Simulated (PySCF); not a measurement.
Gas-phase reaction: 4 H2S + C4H8 (cis-2-butene) = 4 CH3SH

Method: PySCF energies plus ideal-gas RRHO corrections (1 bar). † marks an energy on the PBE0/def2-TZVP geometry and frequencies. All species are closed-shell singlets. B3LYP is the form with VWN-RPA correlation.

PBE/def2-TZVP† gives ΔH°(298 K) = -16 kJ.

Problem. What do BLYP/def2-TZVP†, B3LYP/def2-TZVP†, ωB97M-V/def2-TZVP† give?

Solution. BLYP/def2-TZVP†: 9 kJ; B3LYP/def2-TZVP†: 0 kJ; ωB97M-V/def2-TZVP†: -11 kJ. For scale, ΔH°(298 K) is -16 kJ at this level, -11 kJ at ωB97M-V/def2-TZVP†, and runs from -38 to 35 kJ over the 19 levels computed.
